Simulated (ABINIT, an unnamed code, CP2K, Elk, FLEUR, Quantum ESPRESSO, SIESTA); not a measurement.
RbCaI₃ (P1, 5 atoms in the cell) computed with different codes at matched settings

Self-consistent single point, at a second geometry (lattice scaled by 0.98). First geometry:

```xyz
5
Lattice="4.3933 -4.3891 0.0000 4.3933 4.3891 0.0000 -0.0063 0.0000 6.2077" Properties=species:S:1:pos:R:3 pbc="T T T"
Rb     0.0152    -0.0458     0.0193
Ca     4.4487     0.0197     2.9710
I      2.2058    -2.1783     2.9799
I      2.2397     2.2049     3.0166
I      4.3004    -0.0006     6.1469
```

Shared settings, as the unnamed code writes them: kpoints.mp_grid.grid = 2 2 2; scf.occupations.method = fixed. Potentials and cutoffs stand in the table.

```
code                                                                                                                                      model  ΔF from the first geometry (meV/atom)  pressure (GPa)  largest force (eV/Å)  gap on the mesh (eV)           cutoff
----------------  -----------------------------------------------------------------------------------------------------------------------------  -------------------------------------  --------------  --------------------  --------------------  ---------------
SIESTA            GGA PBEsol, numerical atomic orbitals TZP, PseudoDojo PBEsol standard norm-conserving potentials (rewritten from UPF to PSML)                                    1.7            0.77                 0.523                 3.301      grid 300 Ry
Quantum ESPRESSO                                                                           PBEsol, GBRV 1.5 ultrasoft (PBESOL) pseudopotentials                                   -7.5            0.06                 0.290                 3.371            40 Ry
CP2K                                                                 PBEsol, GPW, DZVP-MOLOPT-PBE-GTH basis, GTH-PBE potentials (POTENTIAL_UZH)                                   -3.7            0.32                 0.309                 3.156      grid 500 Ry
ABINIT                                                           PBEsol, norm-conserving pseudopotentials (PseudoDojo nc-sr-04 PBEsol standard)                                   -7.6            0.04                 0.287                 3.370            70 Ry
FLEUR                                                                           PBEsol, all-electron FLAPW (FLEUR), scalar-relativistic valence                                   -6.4               –                 0.297                 3.397  Kmax 3.8 1/bohr
Elk                                                             PBEsol, all-electron FP-LAPW, Elk's shipped species files, default APW+lo basis                                   -9.5               –                     –                 3.383          default
unnamed                                                                                                         PBEsol, PAW files made with PBE                                   -7.5            0.04                 0.288                 3.372          30.9 Ry
```

Size of the force on each atom (eV/Å): Sizes of forces hide their directions.

| code | Rb1 | Ca2 | I3 | I4 | I5 |
|---|---|---|---|---|---|
| SIESTA | 0.020 | 0.523 | 0.199 | 0.051 | 0.514 |
| Quantum ESPRESSO | 0.022 | 0.251 | 0.081 | 0.063 | 0.290 |
| CP2K | 0.023 | 0.253 | 0.078 | 0.081 | 0.309 |
| ABINIT | 0.022 | 0.246 | 0.080 | 0.063 | 0.287 |
| FLEUR | 0.023 | 0.257 | 0.085 | 0.063 | 0.297 |
| unnamed code | 0.023 | 0.248 | 0.080 | 0.063 | 0.288 |

A dash marks a value that a program does not give, or that is left out as unsure.

Gaps are read on the mesh.

On the unnamed code's run: spin-orbit coupling is off.

The spread over the programs that give each value: ΔF from the first geometry within 11.2 meV/atom; pressure within 0.73 GPa; largest force within 0.236 eV/Å; gap on the mesh within 0.241 eV.

SIESTA and CP2K use small atom-centred bases, whose incompleteness enters pressures, forces and empty levels differently from a plane-wave cutoff. FLEUR and Elk treat all electrons, but the usual bases taken here (sphere radii, linearisation, local orbitals, empty states) were not tested for convergence, so the values are no reference for the others. The unnamed code's pressure is given at a fixed set of plane waves, as the other plane-wave codes print theirs. In the gap, CP2K (by 0.215) lies more than 0.12 eV from the median of the plane-wave programs. In the force vectors, SIESTA (by 0.277) lies more than 0.08 eV/Å from the median of the plane-wave programs.

The shared mesh is coarse (it stands for a supercell whose shortest vector is 12 Å), so the values are not converged in it.

The starting cell comes from a database of computed structures (which also holds hypothetical and non-ambient phases and stackings), without a prior relaxation at this level. Its atoms were displaced at random from the sites of space group no. 8. For this run, on top of that: lattice scaled by 0.98.

Keys are those of the unnamed code.
